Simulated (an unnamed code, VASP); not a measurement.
# Cross-check of Ta3Ti5N8 (random alloy of the rock-salt TiN-TaN line, x = 0.375) between VASP and the unnamed code

Aim: how closely do two programs agree when they are given the same cell, functional and k mesh? Of the first pair: The structure shown is the start of the unnamed-code relaxation below; VASP solves that cell, so the two are compared at the walk's first step.

Program: the unnamed code. Level of theory: plane waves, with VASP 6.6.1 beside it; PBE. Results are calculated unless marked as measured.

## (1) Starting point

The cell holds 64 atoms: 20 Ti, 32 N and 12 Ta. Cell: a = 8.627 Å, b = 8.627 Å, c = 8.627 Å, α = 90.0°, β = 90.0°, γ = 90.0°. It derives from TiN (rock-salt TiN-TaN), repeated 2×2×2. Rock-salt TiN-TaN: 64 atoms, 12 of 32 Ti sites given to Ta at random, cell and internal coordinates interpolated linearly between the end members (Vegard's rule); (so at first; earlier steps may have moved the atoms), displaced by a Gaussian of 0.02 A. Lattice constants are starting values near those of PBE.

As a file:

```xyz
64
Lattice="8.6275 0.0000 0.0000 0.0000 8.6275 0.0000 0.0000 0.0000 8.6275" Properties=species:S:1:pos:R:3 pbc="T T T"
Ti    0.0325    8.6152    8.6170
Ti    2.1577    2.1685    8.6055
Ti    0.0180    8.6139    4.3113
Ti    8.6137    2.1489    6.4569
Ti    2.1419    2.1907    4.3148
Ti    8.6234    6.4824    2.1736
Ti    0.0032    4.3313    4.3200
Ti    0.0046    6.4859    6.4661
Ti    2.1809    6.4743    4.3062
Ti    4.3068    0.0009    8.6151
Ti    4.3219    2.1688    2.1350
Ti    6.4776    2.1306    8.6267
Ti    4.3463    2.1636    6.4466
Ti    4.3244    4.3165    0.0016
Ti    4.3075    6.4220    2.1777
Ti    6.4679    4.3113    2.1572
Ti    6.4756    6.4647    0.0099
Ti    4.3576    4.2758    4.3008
Ti    6.4452    4.3200    6.4807
Ti    6.4818    6.4755    4.3194
N     2.1354    0.0173    8.5814
N     2.1519    2.1861    2.1156
N     8.6055    8.6240    2.1393
N     0.0229    2.1749    0.0100
N     2.1382    8.6222    4.3244
N     2.1400    2.1434    6.4704
N     0.0148    8.6237    6.4529
N     8.6147    2.1607    4.3558
N     2.1498    4.2909    8.6205
N     2.1755    6.4763    2.1746
N     8.6215    4.3235    2.1553
N     8.5995    6.4417    8.6174
N     2.1164    4.3076    4.3303
N     2.1528    6.4743    6.4788
N     0.0076    4.3162    6.4932
N     8.6147    6.4791    4.3153
N     6.4846    8.6185    0.0245
N     6.4740    2.1717    2.1378
N     4.3200    0.0169    2.1397
N     4.2814    2.1793    0.0082
N     6.5100    8.5903    4.3385
N     6.4879    2.1533    6.4585
N     4.3012    0.0104    6.4478
N     4.3117    2.1742    4.3288
N     6.4830    4.3184    0.0136
N     6.5144    6.4794    2.1549
N     4.2913    4.3034    2.1369
N     4.3103    6.4904    0.0043
N     6.4887    4.3643    4.3087
N     6.4648    6.4843    6.4642
N     4.3396    4.3115    6.4583
N     4.3123    6.4938    4.3212
Ta    0.0349    2.1417    2.1633
Ta    2.1504    8.6198    2.1796
Ta    2.1345    0.0047    6.5038
Ta    0.0024    4.3261    0.0060
Ta    2.1418    4.3388    2.1671
Ta    2.1795    6.5010    0.0437
Ta    2.1608    4.3162    6.4573
Ta    6.4653    0.0007    2.1294
Ta    4.3132    8.6120    4.3392
Ta    6.4460    0.0110    6.4865
Ta    6.4867    2.1578    4.3100
Ta    4.3146    6.4661    6.4973
```

## (2) the unnamed code: relaxation, PBE

The unnamed code runs on its default PAW (the set named soft_2) files.

The two programs are compared at the cell with which this relaxation starts, whose forces are those of its first step.

input.yaml reads:

```yaml
crystal:
  lattice:
    - [8.6275, 0.0, 0.0]
    - [0.0, 8.6275, 0.0]
    - [0.0, 0.0, 8.6275]
  atoms:
    - { symbol: Ti, position: [0.00377, 0.99858, 0.99878] }
    - { symbol: "N", position: [0.24751, 0.00201, 0.99466] }
    - { symbol: Ta, position: [0.00404, 0.24824, 0.25074] }
    - { symbol: "N", position: [0.24942, 0.25339, 0.24522] }
    - { symbol: Ta, position: [0.24925, 0.99911, 0.25263] }
    - { symbol: "N", position: [0.99745, 0.9996, 0.24796] }
    - { symbol: Ti, position: [0.2501, 0.25135, 0.99745] }
    - { symbol: "N", position: [0.00265, 0.25209, 0.00116] }
    - { symbol: Ti, position: [0.00209, 0.99842, 0.49972] }
    - { symbol: "N", position: [0.24783, 0.99938, 0.50123] }
    - { symbol: Ti, position: [0.9984, 0.24908, 0.74841] }
    - { symbol: "N", position: [0.24804, 0.24844, 0.74997] }
    - { symbol: Ta, position: [0.24741, 0.00054, 0.75385] }
    - { symbol: "N", position: [0.00172, 0.99956, 0.74794] }
    - { symbol: Ti, position: [0.24827, 0.25392, 0.50012] }
    - { symbol: "N", position: [0.99852, 0.25044, 0.50487] }
    - { symbol: Ta, position: [0.00028, 0.50143, 0.0007] }
    - { symbol: "N", position: [0.24918, 0.49735, 0.99919] }
    - { symbol: Ti, position: [0.99952, 0.75136, 0.25194] }
    - { symbol: "N", position: [0.25216, 0.75066, 0.25205] }
    - { symbol: Ta, position: [0.24825, 0.5029, 0.25119] }
    - { symbol: "N", position: [0.99931, 0.50113, 0.24982] }
    - { symbol: Ta, position: [0.25262, 0.75352, 0.00507] }
    - { symbol: "N", position: [0.99676, 0.74665, 0.99883] }
    - { symbol: Ti, position: [0.00037, 0.50203, 0.50073] }
    - { symbol: "N", position: [0.24531, 0.49929, 0.50192] }
    - { symbol: Ti, position: [0.00053, 0.75177, 0.74948] }
    - { symbol: "N", position: [0.24953, 0.75043, 0.75095] }
    - { symbol: Ta, position: [0.25046, 0.50028, 0.74845] }
    - { symbol: "N", position: [0.00088, 0.50028, 0.75262] }
    - { symbol: Ti, position: [0.25278, 0.75043, 0.49913] }
    - { symbol: "N", position: [0.99852, 0.75098, 0.50018] }
    - { symbol: Ti, position: [0.4992, 0.0001, 0.99856] }
    - { symbol: "N", position: [0.75162, 0.99896, 0.00284] }
    - { symbol: Ti, position: [0.50094, 0.25138, 0.24746] }
    - { symbol: "N", position: [0.75039, 0.25172, 0.24779] }
    - { symbol: Ta, position: [0.74938, 8.0e-05, 0.24682] }
    - { symbol: "N", position: [0.50073, 0.00196, 0.24801] }
    - { symbol: Ti, position: [0.75081, 0.24696, 0.99991] }
    - { symbol: "N", position: [0.49625, 0.2526, 0.00095] }
    - { symbol: Ta, position: [0.49994, 0.9982, 0.50295] }
    - { symbol: "N", position: [0.75456, 0.99569, 0.50287] }
    - { symbol: Ti, position: [0.50377, 0.25078, 0.74722] }
    - { symbol: "N", position: [0.752, 0.24958, 0.7486] }
    - { symbol: Ta, position: [0.74715, 0.00128, 0.75184] }
    - { symbol: "N", position: [0.49855, 0.00121, 0.74735] }
    - { symbol: Ta, position: [0.75186, 0.25011, 0.49957] }
    - { symbol: "N", position: [0.49976, 0.25201, 0.50174] }
    - { symbol: Ti, position: [0.50123, 0.50032, 0.00018] }
    - { symbol: "N", position: [0.75143, 0.50054, 0.00158] }
    - { symbol: Ti, position: [0.49928, 0.74436, 0.25241] }
    - { symbol: "N", position: [0.75507, 0.75102, 0.24977] }
    - { symbol: Ti, position: [0.74968, 0.49972, 0.25004] }
    - { symbol: "N", position: [0.4974, 0.4988, 0.24769] }
    - { symbol: Ti, position: [0.75058, 0.74931, 0.00115] }
    - { symbol: "N", position: [0.4996, 0.75229, 0.0005] }
    - { symbol: Ti, position: [0.50508, 0.4956, 0.4985] }
    - { symbol: "N", position: [0.75209, 0.50586, 0.49942] }
    - { symbol: Ta, position: [0.5001, 0.74948, 0.75309] }
    - { symbol: "N", position: [0.74933, 0.75158, 0.74926] }
    - { symbol: Ti, position: [0.74705, 0.50073, 0.75117] }
    - { symbol: "N", position: [0.503, 0.49974, 0.74857] }
    - { symbol: Ti, position: [0.7513, 0.75056, 0.50065] }
    - { symbol: "N", position: [0.49983, 0.75269, 0.50086] }
kpoints:
  mp_grid: { grid: [2, 2, 2] }
hamiltonian:
  xc: pbe
scf:
  occupations: { method: fermi_dirac, width: 0.1 }
output:
  forces: true
relax:
  f_tol: 0.04
  max_steps: 150
  cell: {}
```

Command:

```sh
> dft run input.yaml --threads 4 --pin off --max-ram 8192MiB --backend cpu --events-out ev --progress --plain --runs-dir out
```

Numbers of over 12 decimals in the logs are rounded to 6 here.

Output:

```text
Engine: dft, aarch64-unknown-linux-gnu
Pseudopotentials: kind: paw
Pseudopotential: Ti, paw, valence charge 12, recommended cutoff 420 eV (normal), Ti.paw
Pseudopotential: N, paw, valence charge 5, recommended cutoff 420 eV (normal), N.paw
Pseudopotential: Ta, paw, valence charge 13, recommended cutoff 420 eV (normal), Ta.paw
Functional definition: PBE
  parameter kappa = 0.804
  parameter beta = 0.066725
  exchange = pbe_x(kappa = kappa, mu = beta*pi^2/3)
  correlation = pbe_c(beta = beta)
Crystal: 64 atoms, lattice volume = 642.177 Å³
Basis set: ecut = 420 eV, 12533 PW (Γ), exchange–correlation on 120×120×120 points (8 copies of the dense FFT grid, shifted against one another)
Bands: 342, of which v1, the nominal top of the filled ones, is band 278 counted from 1 (277 counted from 0)
Symmetry: 1 space group operations
Space group: P1 (ITA 1), of the structure as read, at distance tolerance 8.6e-5 Å
k-points: 8
Non-local potential: Ti, projectors of the file, l = 0: 3, l = 1: 2, l = 2: 3, l = 3: 1
Non-local potential: N, projectors of the file, l = 0: 2, l = 1: 2, l = 2: 1
Non-local potential: Ta, projectors of the file, l = 0: 3, l = 1: 2, l = 2: 2, l = 3: 1
PAW form: soft (Blöchl's): semilocal exchange-correlation on the pseudo side does not see the compensation charge
PAW one-centre angular grid: Ti, 590 points (default); XC on 64 Gauss nodes
PAW one-centre angular grid: N, 110 points (default); XC on 64 Gauss nodes
PAW one-centre angular grid: Ta, 590 points (default); XC on 64 Gauss nodes
Initial density: superposition of atomic densities (neutral atoms: chi_scale 0, normalization atom), corrected by the library's trained network
Initial wavefunctions: pseudopotential atomic-orbital guess
Functional: x = pbe(κ = 0.804, μ = 0.219515), c = pbe(β = 0.066725)
SCF iter   1: F=—  HF=-181560.123570 eV  |F-HF|=—  |Δ(HF+E_count)|=         —  Δρ=4.33e-3  dr2=2.49e-1  ethr=1.77e-3  ⟨swp⟩=4.0  Hψ=10186  notcnv=0
preconditioner: auto → Kerker (q_TF=auto, 2.664 Å⁻¹)  [metal: Δε(μ)=0.006 eV  Ē_g=8.777 eV  σ=0.100 eV  W_gap=0.01  n_scr=202 (ndim 8)  ℏωp=25.4 eV  f_vac=0.000  D(μ)=24.11/eV (n_scr^D=178)]
SCF iter   2: F=—  HF=-181560.104956 eV  |F-HF|=—  |Δ(HF+E_count)|=   1.86e-2  Δρ=2.26e-3  dr2=8.97e-2  ethr=4.47e-5  ⟨swp⟩=1.0  Hψ=3152  notcnv=0
SCF iter   3: F=—  HF=-181560.098436 eV  |F-HF|=—  |Δ(HF+E_count)|=   6.52e-3  Δρ=4.87e-4  dr2=7.31e-3  ethr=1.61e-5  ⟨swp⟩=2.0  Hψ=2919  notcnv=0
SCF iter   4: F=—  HF=-181560.097527 eV  |F-HF|=—  |Δ(HF+E_count)|=   9.09e-4  Δρ=1.99e-4  dr2=9.89e-4  ethr=1.32e-6  ⟨swp⟩=2.0  Hψ=3370  notcnv=0
SCF iter   5: F=—  HF=-181560.097409 eV  |F-HF|=—  |Δ(HF+E_count)|=   1.18e-4  Δρ=6.21e-5  dr2=3.45e-5  ethr=1.78e-7  ⟨swp⟩=2.0  Hψ=3406  notcnv=0
SCF iter   6: F=—  HF=-181560.094330 eV  |F-HF|=—  |Δ(HF+E_count)|=   3.08e-3  Δρ=2.56e-5  dr2=5.16e-6  ethr=6.21e-9  ⟨swp⟩=2.1  Hψ=5121  notcnv=0
SCF iter   7: F=—  HF=-181560.094331 eV  |F-HF|=—  |Δ(HF+E_count)|=   4.56e-7  Δρ=5.72e-6  dr2=3.64e-7  ethr=9.27e-10  ⟨swp⟩=2.0  Hψ=3362  notcnv=0
SCF iter   8: F=-181560.094331 eV  HF=-181560.094331 eV  |F-HF|=4.19e-8  |Δ(HF+E_count)|=   4.08e-8  Δρ=2.06e-6  dr2=5.37e-8  ethr=1.80e-11  ⟨swp⟩=4.0  Hψ=8114  notcnv=0
SCF 1 converged in 8 iterations: F = -181560.094331 eV  dr2 = 5.37e-8
  greatest PAW one-centre occupation: 0.999 electrons in one spin orbital (limit 2), on the Ta atom at site 12 (counted from 0), in its partial waves of l = 0
relax step   1: F+E_penalty+E_count = -181560.09433062 eV  Δ(F+E_penalty+E_count) = +0.000e0 eV  max|allowed force component| = 1.149e0 eV/Å  Δτ_max = 0.0000 Å  P = +1.640 GPa  Ω = 642.177 Å³  (8 SCF iters, dr2 threshold 1.00e-7 eV, accepted)
Crystal: 64 atoms, lattice volume = 645.225 Å³
Basis set: ecut = 420 eV, 12557 PW (Γ), exchange–correlation on 120×120×120 points (8 copies of the dense FFT grid, shifted against one another)
Initial density: handed on by an earlier stage of this run
Initial wavefunctions: those handed on with the density
iter 1 solved again at ethr=1.33e-4 eV; its pass at ethr=3.10e-3 eV (dr2=7.42e-1 eV) is discarded
SCF iter   1: F=—  HF=-181560.832027 eV  |F-HF|=—  |Δ(HF+E_count)|=         —  Δρ=6.35e-3  dr2=7.31e-1  ethr=1.33e-4  ⟨swp⟩=1.6  Hψ=11682  notcnv=0
preconditioner: auto → Kerker (q_TF=auto, 2.661 Å⁻¹)  [metal: Δε(μ)=0.002 eV  Ē_g=8.741 eV  σ=0.100 eV  W_gap=0.01  n_scr=202 (ndim 8)  ℏωp=25.3 eV  f_vac=0.000  D(μ)=24.23/eV (n_scr^D=178)]
SCF iter   2: F=—  HF=-181560.783008 eV  |F-HF|=—  |Δ(HF+E_count)|=   4.90e-2  Δρ=3.33e-3  dr2=2.67e-1  ethr=1.32e-4  ⟨swp⟩=1.0  Hψ=2736  notcnv=0
SCF iter   3: F=—  HF=-181560.753625 eV  |F-HF|=—  |Δ(HF+E_count)|=   2.94e-2  Δρ=6.43e-4  dr2=1.28e-2  ethr=4.79e-5  ⟨swp⟩=1.9  Hψ=2848  notcnv=0
SCF iter   4: F=—  HF=-181560.751806 eV  |F-HF|=—  |Δ(HF+E_count)|=   1.82e-3  Δρ=2.87e-4  dr2=1.14e-3  ethr=2.31e-6  ⟨swp⟩=2.0  Hψ=3554  notcnv=0
[...]
atom  12  N      0.00291134    -0.00099759     0.00250537
  atom  13  Ta    -0.00253710     0.00207633    -0.00014079
  atom  14  N      0.00138375    -0.00205287    -0.00123511
  atom  15  Ti     0.00058196     0.00152632     0.00017067
  atom  16  N     -0.00160861    -0.00083398    -0.00001061
  atom  17  Ta    -0.00287247    -0.00130739    -0.00064886
  atom  18  N     -0.00017496     0.00017806     0.00108536
  atom  19  Ti    -0.00295259    -0.00388543    -0.00003302
  atom  20  N     -0.00094294     0.00217975    -0.00088768
  atom  21  Ta     0.00031321     0.00054073     0.00143640
  atom  22  N      0.00128573    -0.00281818     0.00062229
  atom  23  Ta    -0.00120123    -0.00523812     0.00039681
  atom  24  N      0.00031826    -0.00066681    -0.00012443
  atom  25  Ti    -0.00004044    -0.00058800     0.00058314
  atom  26  N     -0.00079693     0.00093620    -0.00105532
  atom  27  Ti    -0.00442887    -0.00052035    -0.00054711
  atom  28  N      0.00069125    -0.00035679     0.00002909
  atom  29  Ta    -0.00067844    -0.00093251    -0.00146829
  atom  30  N      0.00192278     0.00072397     0.00037130
  atom  31  Ti    -0.00252081    -0.00255460    -0.00117517
  atom  32  N      0.00079051     0.00038137     0.00014827
  atom  33  Ti     0.00305038     0.00088536     0.00173241
  atom  34  N     -0.00124704     0.00047182     0.00081670
  atom  35  Ti     0.00298611     0.00208042    -0.00015933
[...]
atom  57  Ti     0.00142701    -0.00071380    -0.00051889
  atom  58  N     -0.00023714     0.00074470    -0.00008784
  atom  59  Ta     0.00309304    -0.00285111     0.00051429
  atom  60  N     -0.00037799     0.00156303     0.00100390
  atom  61  Ti     0.00164767    -0.00137117    -0.00011340
  atom  62  N     -0.00300991     0.00022260    -0.00170562
  atom  63  Ti     0.00284120    -0.00633329    -0.00116599
  atom  64  N     -0.00103273     0.00218320    -0.00031376
  max |Σ_I F_I| component: 1.99e-5 eV/Å
--- Stress (GPa, compression-positive) ---
       -0.020114      -0.004640       0.001141
       -0.004640      -0.007945       0.000625
        0.001141       0.000625       0.046750
  P = ⅓ Tr σ = 0.0062 GPa (0.062 kbar)
--- Relaxed structure (4 steps of the walk, 4 accepted, 1 SCFs on fresh bases) ---
  F+E_penalty+E_count = -181560.93341741 eV   max|allowed force component| = 6.481e-3 eV/Å   (the final SCF, on the basis selected at the relaxed cell)
  cell:  # Å, volume = 643.5848 Å³
    - [8.634151, -0.00608111, 0.00234549]
    - [-0.00608111, 8.633981, 0.00237065]
    - [0.00234549, 0.00237065, 8.633271]
  atoms:
    - { symbol: Ti, position: [-0.00169582, 1.000270, 0.999064] }
    - { symbol: N, position: [0.250317, 0.00320457, 1.000076] }
    - { symbol: Ta, position: [-0.0014086, 0.251899, 0.250091] }
    - { symbol: N, position: [0.253312, 0.250285, 0.250039] }
    - { symbol: Ta, position: [0.249912, 1.000595, 0.250098] }
    - { symbol: N, position: [1.000212, 0.997187, 0.250167] }
    - { symbol: Ti, position: [0.254389, 0.250358, 0.998868] }
    - { symbol: N, position: [0.0006113, 0.247626, -0.00236764] }
    - { symbol: Ti, position: [0.000133873, 0.996063, 0.501330] }
    - { symbol: N, position: [0.247297, 1.000184, 0.500127] }
    - { symbol: Ti, position: [0.998516, 0.251986, 0.750109] }
    - { symbol: N, position: [0.250283, 0.250437, 0.750097] }
    - { symbol: Ta, position: [0.247036, 0.00346056, 0.750098] }
    - { symbol: N, position: [5.507605011897216e-5, 1.000207, 0.750088] }
    - { symbol: Ti, position: [0.250173, 0.252201, 0.501131] }
    - { symbol: N, position: [1.002859, 0.249894, 0.502564] }
    - { symbol: Ta, position: [-0.00435659, 0.500314, -0.000869551] }
    - { symbol: N, position: [0.253892, 0.497172, 1.000089] }
    - { symbol: Ti, position: [0.995804, 0.748243, 0.253696] }
    - { symbol: N, position: [0.250136, 0.750330, 0.252809] }
    - { symbol: Ta, position: [0.253124, 0.500124, 0.252944] }
    - { symbol: N, position: [0.997294, 0.503211, 0.253099] }
    - { symbol: Ta, position: [0.250264, 0.750142, 0.000719215] }
    - { symbol: N, position: [0.997973, 0.753026, 1.000069] }
    - { symbol: Ti, position: [-0.00283946, 0.503464, 0.501606] }
    - { symbol: N, position: [0.250123, 0.500271, 0.500092] }
    - { symbol: Ti, position: [-0.00468239, 0.748750, 0.746455] }
    - { symbol: N, position: [0.246643, 0.750562, 0.746746] }
    - { symbol: Ta, position: [0.249925, 0.497655, 0.747260] }
    - { symbol: N, position: [-0.00232893, 0.500443, 0.747605] }
    - { symbol: Ti, position: [0.246099, 0.748027, 0.498885] }
    - { symbol: N, position: [0.999810, 0.750008, 0.500067] }
    - { symbol: Ti, position: [0.502467, 0.00445876, 1.001301] }
    - { symbol: N, position: [0.750230, 1.000378, 0.000103402] }
    - { symbol: Ti, position: [0.502272, 0.254696, 0.246511] }
    - { symbol: N, position: [0.747293, 0.253208, 0.247109] }
    - { symbol: Ta, position: [0.750359, -0.00261818, 0.247246] }
    - { symbol: N, position: [0.500160, 0.000352174, 0.247384] }
    - { symbol: Ti, position: [0.747064, 0.253347, 0.998577] }
    - { symbol: N, position: [0.500493, 0.250697, 0.000131538] }
    - { symbol: Ta, position: [0.500369, 1.000291, 0.499483] }
    - { symbol: N, position: [0.753332, 0.996588, 0.500096] }
    - { symbol: Ti, position: [0.501750, 0.255179, 0.753729] }
    - { symbol: N, position: [0.750061, 0.252822, 0.752603] }
    - { symbol: Ta, position: [0.752834, 0.000560918, 0.752936] }
    - { symbol: N, position: [0.499932, 0.00384833, 0.753458] }
    - { symbol: Ta, position: [0.750214, 0.254842, 0.501086] }
    - { symbol: N, position: [0.497455, 0.252527, 0.500133] }
    - { symbol: Ti, position: [0.506813, 0.497081, 0.00159837] }
    - { symbol: N, position: [0.748244, 0.500307, 0.000176429] }
    - { symbol: Ti, position: [0.504258, 0.746236, 0.250099] }
    - { symbol: N, position: [0.750110, 0.748142, 0.250220] }
    - { symbol: Ti, position: [0.746650, 0.503839, 0.250095] }
    - { symbol: N, position: [0.502356, 0.500381, 0.249966] }
    - { symbol: Ti, position: [0.750166, 0.747183, 0.00139093] }
    - { symbol: N, position: [0.502386, 0.750538, 0.00262122] }
    - { symbol: Ti, position: [0.503307, 0.500283, 0.498810] }
    - { symbol: N, position: [0.750193, 0.502248, 0.500019] }
    - { symbol: Ta, position: [0.503452, 0.747038, 0.750086] }
    - { symbol: N, position: [0.752430, 0.747850, 0.749857] }
    - { symbol: Ti, position: [0.750385, 0.500117, 0.750098] }
    - { symbol: N, position: [0.502654, 0.498067, 0.750345] }
    - { symbol: Ti, position: [0.753360, 0.743678, 0.498594] }
    - { symbol: N, position: [0.499959, 0.748093, 0.497565] }
```

It took 4.1 min on 4 threads of Arm Neoverse V1, shared host; peak memory 4.9 GiB.

Reading the cycles: dr2 is the Hartree energy of the density residual (eV), the measure of convergence; HF is the Harris–Foulkes estimate of the energy, which meets the free energy F at convergence.

[end of part 1 of 2]

[Lines on the potential files, build, host, timing and source positions are cut from VASP's logs without a mark.]

[Logs are printed without paths, hosts, clocks, repeated set-up lines and the standing remarks that a program may print on its own settings, such as how far it seeks lower states.]

[Hosts, paths, dates, database ids (printed as entryN), source tags and the programs' standing remarks are cut or masked in the printed files.]

[VASP runs that did not converge can be left out without a line of their own.]
